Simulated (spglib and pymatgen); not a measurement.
## YAlGe in Cmcm

```cif
data_Al4Ge4Y4
_chemical_formula_sum 'Y4 Al4 Ge4'
_space_group_name_H-M_alt 'Cmcm'
_space_group_IT_number 63
_space_group_name_Hall '-C 2c 2'
_cell_length_a 4.03338
_cell_length_b 10.46917
_cell_length_c 5.75335
_cell_angle_alpha 90.000
_cell_angle_beta 90.000
_cell_angle_gamma 90.000
loop_
_atom_site_label
_atom_site_type_symbol
_atom_site_symmetry_multiplicity
_atom_site_Wyckoff_symbol
_atom_site_fract_x
_atom_site_fract_y
_atom_site_fract_z
_atom_site_occupancy
Y1 Y 4 c 0.00000 0.69054 0.25000 1
Al1 Al 4 a 0.00000 0.00000 0.00000 1
Ge1 Ge 4 c 0.00000 0.39551 0.25000 1
```

### Question
How many optical modes are there at Γ, of which symmetry, and which show in IR and Raman spectra?

### Answer
Point group mmm, 6 atoms in the primitive cell, 18 modes. Γ = 2Ag + 2B1g + 2B3g + Au + 4B1u + 4B2u + 3B3u. Acoustic: B1u + B2u + B3u. IR active: 3B1u + 3B2u + 2B3u. Raman active: 2Ag + 2B1g + 2B3g. Silent: Au. (Labels as in phonopy's character tables, standard setting.)

The structure is the DFT-relaxed one (GGA, GGA+U or r2SCAN) of Materials Project entry mp-29736. Analysis: spglib and pymatgen, 0.01 Å.
